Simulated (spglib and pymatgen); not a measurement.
Space group P4mm (No. 99); a = b = 4.1598 Å, c = 9.8171 Å, α = β = γ = 90.00°

```
atom  site  symmetry       x       y       z
----  ----  --------  ------  ------  ------
La      1a       4mm  0.0000  0.0000  0.0056
La      1b       4mm  0.5000  0.5000  0.4974
Ni      2c      2mm.  0.0000  0.5000  0.2419
Ni      2c      2mm.  0.0000  0.5000  0.7524
Ge      1a       4mm  0.0000  0.0000  0.6331
Ge      1a       4mm  0.0000  0.0000  0.3675
Ge      1b       4mm  0.5000  0.5000  0.8681
P       1b       4mm  0.5000  0.5000  0.1398
```

All Ge atoms are moved by 0.15 Å along [001], the rest is kept.

Give the symmetry of the changed crystal and its independent sites.

Tetragonal, point group 4mm (order 8, from 8), Pearson symbol tP10. Geometry alone; nothing is said of energy. Sites in one of the equivalent settings:

Space group P4mm (No. 99); a = 4.1598 Å, b = 4.1598 Å, c = 9.8171 Å, α = 90.00°, β = 90.00°, γ = 90.00°

```csv
atom,site,symmetry,x,y,z
La,1a,4mm,0.0000,0.0000,0.0056
La,1b,4mm,0.5000,0.5000,0.4974
Ni,2c,2mm.,0.0000,0.5000,0.2419
Ni,2c,2mm.,0.0000,0.5000,0.7524
Ge,1a,4mm,0.0000,0.0000,0.6484
Ge,1a,4mm,0.0000,0.0000,0.3827
Ge,1b,4mm,0.5000,0.5000,0.8834
P,1b,4mm,0.5000,0.5000,0.1398
```

The structure is the DFT-relaxed one (GGA, GGA+U or r2SCAN) of Materials Project entry mp-1223467. Worked out with spglib and pymatgen to 0.01 Å.
